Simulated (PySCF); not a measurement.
Gas-phase reaction: Ga(OH)₃ + 3 H + F ⇌ GaF + 3 H₂O

Method: PySCF energies (xtb for GFN2) plus ideal-gas RRHO corrections (1 bar). † marks an energy on the PBE0/def2-TZVP geometry and frequencies; other levels use their own. MP2 freezes the core. Open shells (unrestricted): H (multiplicity 2), F (multiplicity 2, electronic degeneracy 6); the rest are closed-shell singlets. GFN2 has no spin-polarisation term. Spin-orbit splitting is ignored; it lowers the true energy and changes the entropy of F. B3LYP is the form with VWN-RPA correlation. Ga: all electrons, no relativistic terms. Ga(OH)₃: computed as isolated molecules; such fragments, hydroxides, amides, oligomers or adducts are transient or little studied in the gas. MP2 isn't extrapolated to the basis-set limit; its ΔH°(298 K) is -811.6 kJ in def2-SVP and -884.9 kJ in def2-TZVPP. The harmonic model lacks anharmonicity and excited electronic states, which grow with temperature; levels with a mode under 35 cm⁻¹ are left out.

ΔH° and ΔS° at 298 K: B3LYP/def2-TZVP† -954 kJ, -27 J/K; GFN2-xTB -1068 kJ, -33 J/K; MP2/def2-SVP† -812 kJ, -27 J/K.

With the heat capacities included, give log10 K (1 bar) at 600, 800, 1000, 1400, 1800 K from B3LYP/def2-TZVP†, GFN2-xTB, MP2/def2-SVP†.


| T (K) | B3LYP/def2-TZVP† | GFN2-xTB | MP2/def2-SVP† |
|---|---|---|---|
| 600 | 81.1 | 90.7 | 68.7 |
| 800 | 59.9 | 67.0 | 50.6 |
| 1000 | 47.0 | 52.6 | 39.6 |
| 1400 | 32.0 | 35.9 | 26.7 |
| 1800 | 23.6 | 26.4 | 19.4 |
